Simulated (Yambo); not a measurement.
Yambo run on KTlO2 (space group R-3m, No. 166). The wavefunctions are norm-conserving PBE (stringent potentials; Quantum ESPRESSO, 92 Ry, no spin-orbit coupling) ones on a 4×4×4 mesh (21 occupied bands); a = b = c = 6.3734 Å, α = β = γ = 31.39°.

Yambo input:

```
rim_cut
gw0
dyson
el_el_corr
HF_and_locXC
ppa
em1d
RandQpts= 1000000
RandGvec= 1 Ry
EXXRLvcs= 92 Ry
VXCRLvcs= 368 Ry
Chimod= "HARTREE"
% BndsRnXp
 5 | 281 |
%
NGsBlkXp= 15 Ry
% LongDrXp
 1.0 | 1.0 | 1.0 |
%
PPAPntXp= 27.2114 eV
% GbndRnge
 1 | 150 |
%
GTermKind= "BG"
DysSolver= "n"
ExtendOut
% QPkrange
 1 | 1 | 21 | 22 |
 13 | 13 | 21 | 21 |
%
```

k points by index: 1 = Γ, 13 = Z.

Table of the .qp output:

```
#    K-point    Band    Eo [eV]    E [eV]    E-Eo [eV]    Vxc [eV]    Vnlxc [eV]    Sc|Eo [eV]    Sc|E [eV]    dSc/dw|Eo [eV]    Re(Z)    Im(Z)
#
    1    21    -0.124651    -0.607985    -0.483334    -20.25153    -24.75051    3.869324    4.015643    -8.235669    0.767660    -0.001381
    1    22    1.025225    1.423354    0.398129    -15.22373    -12.89800    -1.833025    -1.927601    -6.463582    0.808058    -0.001119
    13    21    0.000000    -0.471475    -0.471475    -20.52252    -25.00286    3.865578    4.008872    -8.268236    0.766956    -0.001371
```
(The two width columns are left out.) Convergence of these settings isn't established.

Geometry relaxed with PBEsol.

The structure is a Materials Project entry; no match was found in the copy of COD used, and its stability was not checked.
